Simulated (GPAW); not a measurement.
## Screening of a field by 2H-VOS monolayer

Aim: the dipole that a field along the normal induces in 2H-VOS monolayer.

Program: GPAW 26.7.0. Level of theory: GPAW, PAW setups; layer in a repeated cell with vacuum, relaxation of atoms and in-plane cell, in the first sound run; inputs show where later runs differ. Results are calculated unless marked as measured.

## Step 1: The structure

The cell holds 3 atoms: 1 S, 1 V and 1 O. Its edges and angles: a = 2.993 Å, b = 2.993 Å, c = 16.849 Å, α = 90.0°, β = 90.0°, γ = 120.0°. Vacuum lies along c.

## Step 2: Relaxation

Forces are removed first; all later runs use this geometry.

run.py

```python
import json
import numpy as np
from ase import Atoms
from ase.filters import FrechetCellFilter
from ase.optimize import BFGS
from gpaw import GPAW, PW

slab = Atoms(
    ['S', 'V', 'O'],
    positions=[
        [-0.00000, 1.72784, 7.00000],
        [0.00000, 0.00000, 8.73273],
        [-0.00000, 1.72784, 9.84889]],
    cell=[[2.99271, 0.0, 0.0], [-1.49636, 2.59177, 0.0], [0.0, 0.0, 16.8489]],
    pbc=[True, True, True],
    magmoms=[0.0, 1.0, 0.0])

slab.calc = GPAW(mode=PW(600), xc='PBE', kpts={'size': (12, 12, 1), 'gamma': True},
                 occupations={'name': 'fermi-dirac', 'width': 0.05}, nbands='160%',
                 convergence={'density': 1e-05}, maxiter=200,
                 symmetry={'tolerance': 1e-3}, txt='slab.txt')
result = {}
# The in-plane cell is free; stress needs a cell that repeats along all three vectors
path = []
opt = BFGS(FrechetCellFilter(slab, mask=[1, 1, 0, 0, 0, 1]), maxstep=0.2)
opt.attach(lambda: path.append((slab.get_potential_energy(), slab.positions.tolist(), slab.get_forces().tolist())))
result['relaxed'] = bool(opt.run(fmax=0.02, steps=45))
result['path'] = path
result['cell'] = slab.cell.tolist()
print('in-plane lattice', slab.cell.cellpar().round(4)[[0, 1, 5]])
energy = slab.get_potential_energy()
fermi = slab.calc.get_fermi_level()
v = slab.calc.get_electrostatic_potential().mean((0, 1)) - fermi
n = slab.calc.get_pseudo_density().mean((0, 1))
L = slab.cell[2, 2]
z = np.arange(len(v)) * L / len(v)
low, high = slab.positions[:, 2].min(), slab.positions[:, 2].max()
below, above = np.interp([low - 4.8, high + 4.8], z, v)
slopes = [np.interp(x, z, np.gradient(v, z)) for x in (low - 4.8, high + 4.8)]
eps = np.array([[slab.calc.get_eigenvalues(k, s) for k in range(len(slab.calc.get_ibz_k_points()))]
                for s in range(slab.calc.get_number_of_spins())]) - fermi
top, bottom = eps[eps < 0].max(), eps[eps > 0].min()
dipole = slab.get_dipole_moment()[2]
print(f'energy {energy:.4f} eV, Fermi level {fermi:.4f} eV, dipole {dipole:.5f} e A')
print(f'potential 4.8 A off the faces, from the Fermi level: lower {below:.4f} eV, upper {above:.4f} eV')
print(f'slope of the potential there: lower {slopes[0]:.5f}, upper {slopes[1]:.5f} eV/A')
print(f'nearest levels on the mesh: {top:.4f} and {bottom:.4f} eV')
print('magnetic moment', round(slab.get_magnetic_moment(), 3))
result.update(energy=energy, fermi=fermi, dipole=dipole, below=below, above=above, slopes=slopes, edges=[top, bottom],
              z=z.tolist(), v=v.tolist(), n=n.tolist(), positions=slab.positions.tolist(),
              forces=slab.get_forces(apply_constraint=False).tolist(), moments=slab.get_magnetic_moments().tolist())
json.dump(result, open('result.json', 'w'))
```

Started as:

```bash
$ OMP_NUM_THREADS=1 OPENBLAS_NUM_THREADS=1 python run.py
```

Log:

```text
Step          Energy          fmax
BFGS:    0      -21.716782        2.398490
BFGS:    1      -21.852836        1.760662
BFGS:    2      -21.997660        0.601887
BFGS:    3      -22.012434        0.206773
BFGS:    4      -22.013169        0.097022
BFGS:    5      -22.013163        0.002733
in-plane lattice [  2.9424   2.9425 120.    ]
energy -22.0043 eV, Fermi level -1.8389 eV, dipole -0.05242 e A
potential 4.8 A off the faces, from the Fermi level: lower 5.7516 eV, upper 6.0986 eV
slope of the potential there: lower -0.07514, upper -0.07474 eV/A
nearest levels on the mesh: -0.1038 and 0.0047 eV
magnetic moment 0.719
```

Wall time 2.8 min (1 thread of AMD EPYC 9B45 (Zen 5), shared host); peak memory 0.36 GiB.

Numbers from this step:

```yaml
dipole_along_the_normal: -0.05242 e·Å
levels_nearest_the_fermi_level_on_the_mesh: -0.1038, 0.004700 eV from the Fermi level
site_moments: -0.03662, 0.5995, 0.03786 μB
sum_of_the_site_moments: 0.6007 μB
```

The electrostatic potential energy of an electron (without an applied field's), less the Fermi level, planar mean by z:

| z (Å) | electrostatic potential energy of an electron (without an applied field's), less the Fermi level, planar mean (eV) |
| --- | --- |
| 0.0 | 5.92 |
| 0.5 | 5.89 |
| 1.0 | 5.85 |
| 1.5 | 5.81 |
| 2.0 | 5.77 |
| 2.5 | 5.74 |
| 3.0 | 5.70 |
| 3.5 | 5.66 |
| 4.0 | 5.62 |
| 4.5 | 5.57 |
| 5.0 | 5.48 |
| 5.5 | 5.15 |
| 6.0 | 3.68 |
| 6.5 | -2.99 |
| 7.0 | -21.1 |
| 7.5 | -11.4 |
| 8.0 | -5.20 |
| 8.5 | -15.1 |
| 9.0 | -15.0 |
| 9.5 | -10.9 |
| 10.0 | -4.16 |
| 10.5 | 4.75 |
| 11.0 | 6.11 |
| 11.5 | 6.28 |
| 12.0 | 6.28 |
| 12.5 | 6.25 |
| 13.0 | 6.21 |
| 13.5 | 6.18 |
| 14.0 | 6.14 |
| 14.5 | 6.10 |
| 15.0 | 6.06 |
| 15.5 | 6.03 |
| 16.0 | 5.99 |
| 16.5 | 5.95 |

The pseudo valence density, planar mean by z:

z (Å), pseudo valence density, planar mean (e/Å³) and a bar:
```
        4       0.00 
        5       0.00 
        6       0.10 ##
        7       0.44 #########
        8       0.46 #########
        9       1.50 ##############################
       10       0.72 ##############
       11       0.02 
       12       0.00 
       13       0.00
```

Site moment by atom:

| atom | site moment (μB) |
| --- | --- |
| S1 | -0.037 |
| V2 | 0.599 |
| O3 | 0.038 |

The relaxation lowered the energy of the cell by 0.293 eV (energies extrapolated to zero smearing; the optimiser's log prints free energies). The largest force left on a free atom is 0.0025 eV/Å.

## Step 3: Plane waves, PBE

The work function is the vacuum plateau of the electrostatic potential less the Fermi level; a dipole layer lets the two faces have plateaus of their own.

This step: GPAW, PAW setups; slab in vacuum (GPAW 26.7.0).

The cell differs from the one that the last finished run ended in (c 16.849 → 16.619 Å).

Edit run.py of step 2 so:

```diff
@@ -3,4 +3,2 @@
 from ase import Atoms
-from ase.filters import FrechetCellFilter
-from ase.optimize import BFGS
 from gpaw import GPAW, PW
@@ -10,22 +8,15 @@
     positions=[
-        [-0.00000, 1.72784, 7.00000],
-        [0.00000, 0.00000, 8.73273],
-        [-0.00000, 1.72784, 9.84889]],
-    cell=[[2.99271, 0.0, 0.0], [-1.49636, 2.59177, 0.0], [0.0, 0.0, 16.8489]],
-    pbc=[True, True, True],
+        [-0.00000, 1.69882, 7.00000],
+        [0.00000, 0.00000, 8.63223],
+        [-0.00000, 1.69882, 9.61940]],
+    cell=[[2.94244, -0.0, 0.0], [-1.47123, 2.54824, 0.0], [0.0, 0.0, 16.6194]],
+    pbc=[True, True, False],
     magmoms=[0.0, 1.0, 0.0])
 
-slab.calc = GPAW(mode=PW(600), xc='PBE', kpts={'size': (12, 12, 1), 'gamma': True},
+slab.calc = GPAW(mode=PW(500), xc='PBE', kpts={'size': (12, 12, 1), 'gamma': True},
                  occupations={'name': 'fermi-dirac', 'width': 0.05}, nbands='160%',
                  convergence={'density': 1e-05}, maxiter=200,
+                 poissonsolver={'dipolelayer': 'xy'},
                  symmetry={'tolerance': 1e-3}, txt='slab.txt')
 result = {}
-# The in-plane cell is free; stress needs a cell that repeats along all three vectors
-path = []
-opt = BFGS(FrechetCellFilter(slab, mask=[1, 1, 0, 0, 0, 1]), maxstep=0.2)
-opt.attach(lambda: path.append((slab.get_potential_energy(), slab.positions.tolist(), slab.get_forces().tolist())))
-result['relaxed'] = bool(opt.run(fmax=0.02, steps=45))
-result['path'] = path
-result['cell'] = slab.cell.tolist()
-print('in-plane lattice', slab.cell.cellpar().round(4)[[0, 1, 5]])
 energy = slab.get_potential_energy()
```

Log:

```text
energy -21.6569 eV, Fermi level -1.7921 eV, dipole -0.03887 e A
potential 4.8 A off the faces, from the Fermi level: lower 5.4679 eV, upper 6.4134 eV
slope of the potential there: lower 0.00084, upper 0.00113 eV/A
nearest levels on the mesh: -0.1007 and 0.0057 eV
magnetic moment 0.718
```

Elapsed: 20 s, on 1 thread; peak memory 0.24 GiB.

This step gave:

```
dipole along the normal                    : -0.03887 e·Å
levels nearest the Fermi level on the mesh : -0.1007, 0.005729 eV from the Fermi level
upper work function                        : 6.413 eV
lower work function                        : 5.468 eV
site moments                               : -0.03636, 0.5978, 0.03810 μB
sum of the site moments                    : 0.5996 μB
```

Electrostatic potential energy of an electron (without an applied field's), less the Fermi level, planar mean against z:

| z (Å) | electrostatic potential energy of an electron (without an applied field's), less the Fermi level, planar mean (eV) |
| --- | --- |
| 0 | 5.94 |
| 1 | 5.47 |
| 2 | 5.47 |
| 3 | 5.47 |
| 4 | 5.46 |
| 5 | 5.36 |
| 6 | 2.92 |
| 7 | -22.7 |
| 8 | -6.54 |
| 9 | -12.9 |
| 10 | -0.833 |
| 11 | 6.24 |
| 12 | 6.41 |
| 13 | 6.41 |
| 14 | 6.41 |
| 15 | 6.41 |
| 16 | 6.41 |

The pseudo valence density, planar mean by z:

| z (Å) | pseudo valence density, planar mean (e/Å³) |
| --- | --- |
| 3 | 1.1e-5 |
| 4 | 2.6e-4 |
| 5 | 0.00594 |
| 6 | 0.142 |
| 7 | 0.441 |
| 8 | 0.517 |
| 9 | 1.18 |
| 10 | 0.548 |
| 11 | 0.0133 |
| 12 | 3.2e-4 |
| 13 | 1.0e-5 |

The potential is flat to 0.001 eV/Å where it is read, so the vacuum is wide enough.

## Step 4: Field on

A uniform field along the normal polarises the slab; the atoms stay fixed, so this is the electronic response alone.

Edit run.py of step 3 so:

```diff
@@ -4,2 +4,3 @@
 from gpaw import GPAW, PW
+from gpaw.external import ConstantElectricField
 
@@ -19,2 +20,3 @@
                  poissonsolver={'dipolelayer': 'xy'},
+                 external=ConstantElectricField(-0.2, [0, 0, 1]),
                  symmetry={'tolerance': 1e-3}, txt='slab.txt')
```

Log:

```text
energy -21.6683 eV, Fermi level -1.7596 eV, dipole -0.07421 e A
potential 4.8 A off the faces, from the Fermi level: lower 5.0017 eV, upper 6.7890 eV
slope of the potential there: lower 0.00070, upper 0.00102 eV/A
nearest levels on the mesh: -0.1053 and 0.0029 eV
magnetic moment 0.719
```

It took 68 s on 1 thread; peak memory 0.41 GiB.

This step gave:

- dipole along the normal: -0.07421 e·Å
- levels nearest the Fermi level on the mesh: -0.1053, 0.002913 eV from the Fermi level
- site moments: -0.03675, 0.6007, 0.03745 μB
- sum of the site moments: 0.6014 μB
- potential below the slab, the applied field's own ramp left out: 5.002 eV from the Fermi level
- potential above the slab, the applied field's own ramp left out: 6.789 eV from the Fermi level

Electrostatic potential energy of an electron (without an applied field's), less the Fermi level, planar mean against z:

| z (Å) | electrostatic potential energy of an electron (without an applied field's), less the Fermi level, planar mean (eV) |
| --- | --- |
| 0.0 | 5.90 |
| 0.5 | 5.00 |
| 1.0 | 5.00 |
| 1.5 | 5.00 |
| 2.0 | 5.00 |
| 2.5 | 5.00 |
| 3.0 | 5.00 |
| 3.5 | 5.00 |
| 4.0 | 5.00 |
| 4.5 | 4.98 |
| 5.0 | 4.90 |
| 5.5 | 4.50 |
| 6.0 | 2.51 |
| 6.5 | -6.52 |
| 7.0 | -22.9 |
| 7.5 | -8.29 |
| 8.0 | -6.59 |
| 8.5 | -17.1 |
| 9.0 | -12.8 |
| 9.5 | -12.0 |
| 10.0 | -0.533 |
| 10.5 | 5.68 |
| 11.0 | 6.61 |
| 11.5 | 6.75 |
| 12.0 | 6.78 |
| 12.5 | 6.79 |
| 13.0 | 6.79 |
| 13.5 | 6.79 |
| 14.0 | 6.79 |
| 14.5 | 6.79 |
| 15.0 | 6.79 |
| 15.5 | 6.79 |
| 16.0 | 6.79 |
| 16.5 | 6.21 |

Force by atom:

| atom | x (eV/Å) | y (eV/Å) | z (eV/Å) | size |
| --- | --- | --- | --- | --- |
| S1 | 0.0000 | 0.0000 | -0.0063 | 0.0063 |
| V2 | -0.0001 | 0.0002 | -0.0509 | 0.0509 |
| O3 | -0.0005 | 0.0001 | 0.0430 | 0.0430 |

The dipole is now -0.0742 e Å, against -0.039 in the run without a field.

## Step 5: Field on

Edit run.py of step 4 so:

```diff
@@ -20,3 +20,3 @@
                  poissonsolver={'dipolelayer': 'xy'},
-                 external=ConstantElectricField(-0.2, [0, 0, 1]),
+                 external=ConstantElectricField(-0.1, [0, 0, 1]),
                  symmetry={'tolerance': 1e-3}, txt='slab.txt')
```

Log:

```text
energy -21.6617 eV, Fermi level -1.7756 eV, dipole -0.05678 e A
potential 4.8 A off the faces, from the Fermi level: lower 5.2344 eV, upper 6.6010 eV
slope of the potential there: lower 0.00076, upper 0.00109 eV/A
nearest levels on the mesh: -0.1030 and 0.0043 eV
magnetic moment 0.718
```

Wall time 65 s (1 thread); peak memory 0.41 GiB.

This step gave:

```yaml
dipole_along_the_normal: -0.05678 e·Å
levels_nearest_the_fermi_level_on_the_mesh: -0.1030, 0.004273 eV from the Fermi level
site_moments: -0.03655, 0.5993, 0.03777 μB
sum_of_the_site_moments: 0.6005 μB
potential_below_the_slab_the_applied_field_s_own_ramp_left_out: 5.234 eV from the Fermi level
potential_above_the_slab_the_applied_field_s_own_ramp_left_out: 6.601 eV from the Fermi level
```

The electrostatic potential energy of an electron (without an applied field's), less the Fermi level, planar mean by z:

| z (Å) | electrostatic potential energy of an electron (without an applied field's), less the Fermi level, planar mean (eV) |
| --- | --- |
| 0.0 | 5.92 |
| 0.5 | 5.23 |
| 1.0 | 5.23 |
| 1.5 | 5.23 |
| 2.0 | 5.23 |
| 2.5 | 5.23 |
| 3.0 | 5.23 |
| 3.5 | 5.23 |
| 4.0 | 5.23 |
| 4.5 | 5.21 |
| 5.0 | 5.13 |
| 5.5 | 4.73 |
| 6.0 | 2.72 |
| 6.5 | -6.35 |
| 7.0 | -22.8 |
| 7.5 | -8.21 |
| 8.0 | -6.56 |
| 8.5 | -17.1 |
| 9.0 | -12.8 |
| 9.5 | -12.1 |
| 10.0 | -0.683 |
| 10.5 | 5.51 |
| 11.0 | 6.43 |
| 11.5 | 6.57 |
| 12.0 | 6.59 |
| 12.5 | 6.60 |
| 13.0 | 6.60 |
| 13.5 | 6.60 |
| 14.0 | 6.60 |
| 14.5 | 6.60 |
| 15.0 | 6.60 |
| 15.5 | 6.60 |
| 16.0 | 6.60 |
| 16.5 | 6.16 |

The dipole is now -0.0568 e Å, against -0.039 in the run without a field.

## Step 6: In a field

Edit run.py of step 5 so:

```diff
@@ -20,3 +20,3 @@
                  poissonsolver={'dipolelayer': 'xy'},
-                 external=ConstantElectricField(-0.1, [0, 0, 1]),
+                 external=ConstantElectricField(-0.05, [0, 0, 1]),
                  symmetry={'tolerance': 1e-3}, txt='slab.txt')
```

Log:

```text
energy -21.6591 eV, Fermi level -1.7838 eV, dipole -0.04806 e A
potential 4.8 A off the faces, from the Fermi level: lower 5.3511 eV, upper 6.5073 eV
slope of the potential there: lower 0.00079, upper 0.00112 eV/A
nearest levels on the mesh: -0.1019 and 0.0050 eV
magnetic moment 0.718
```

Wall time 67 s (1 thread); peak memory 0.41 GiB.

## Step 7: Field on

Edit run.py of step 6 so:

```diff
@@ -20,3 +20,3 @@
                  poissonsolver={'dipolelayer': 'xy'},
-                 external=ConstantElectricField(-0.05, [0, 0, 1]),
+                 external=ConstantElectricField(0.05, [0, 0, 1]),
                  symmetry={'tolerance': 1e-3}, txt='slab.txt')
```

Log:

```text
energy -21.6551 eV, Fermi level -1.8007 eV, dipole -0.03060 e A
potential 4.8 A off the faces, from the Fermi level: lower 5.5853 eV, upper 6.3202 eV
slope of the potential there: lower 0.00084, upper 0.00119 eV/A
nearest levels on the mesh: -0.0995 and 0.0063 eV
magnetic moment 0.717
```

Elapsed: 64 s, on 1 thread; peak memory 0.41 GiB.

Electrostatic potential energy of an electron (without an applied field's), less the Fermi level, planar mean against z:

z (Å), electrostatic potential energy of an electron (without an applied field's), less the Fermi level, planar mean (eV) and a bar from the least value:
```
        0        6.0 ##############################
        1        5.6 #############################
        2        5.6 #############################
        3        5.6 #############################
        4        5.6 #############################
        5        5.5 #############################
        6        3.0 ###########################
        7      -22.6 
        8       -6.5 #################
        9      -12.9 ##########
       10       -0.9 ######################
       11        6.2 ##############################
       12        6.3 ##############################
       13        6.3 ##############################
       14        6.3 ##############################
       15        6.3 ##############################
       16        6.3 ##############################
```

## Step 8: Field on

Edit run.py of step 7 so:

```diff
@@ -20,3 +20,3 @@
                  poissonsolver={'dipolelayer': 'xy'},
-                 external=ConstantElectricField(0.05, [0, 0, 1]),
+                 external=ConstantElectricField(0.1, [0, 0, 1]),
                  symmetry={'tolerance': 1e-3}, txt='slab.txt')
```

Log:

```text
energy -21.6538 eV, Fermi level -1.8093 eV, dipole -0.02187 e A
potential 4.8 A off the faces, from the Fermi level: lower 5.7028 eV, upper 6.2268 eV
slope of the potential there: lower 0.00087, upper 0.00122 eV/A
nearest levels on the mesh: -0.0984 and 0.0070 eV
magnetic moment 0.717
```

It took 65 s on 1 thread; peak memory 0.41 GiB.

[end of part 1 of 2]

[Logs are printed without paths, hosts, clocks, repeated set-up lines and the standing remarks that a program may print on its own settings, such as how far it seeks lower states.]

[Hosts, paths, dates, database ids (printed as entryN), source tags and the programs' standing remarks are cut or masked in the printed files.]
